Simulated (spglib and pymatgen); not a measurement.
# Yb2ZnS4 structure problem

Yb2ZnS4: orthorhombic, a = 13.7745 Å, b = 8.0665 Å, c = 6.2979 Å, α = 90.00°, β = 90.00°, γ = 90.00°.

**Question.** Compute d for (3 2 -1) and (010) and their interplanar angle.

**Answer.** d(3 2 -1) = 2.731 Å, d(010) = 8.066 Å, angle between normals 47.4°; both lie in the zone [103].

**Question.** Compute d for (-1 3 1) and (1 2 -2) and their interplanar angle.

**Answer.** d(-1 3 1) = 2.434 Å, d(1 2 -2) = 2.443 Å, angle between normals 77.5°; both lie in the zone [-8 -1 -5].

**Question.** Give the spacings of the planes (3 2 -2) and (-1 1 0) and the angle between them.

**Answer.** d(3 2 -2) = 2.183 Å, d(-1 1 0) = 6.961 Å, angle between normals 76.9°; both lie in the zone [225].

Structure: Materials Project mp-1193115, relaxed with DFT. (spglib and pymatgen; tolerance 0.01 Å.)
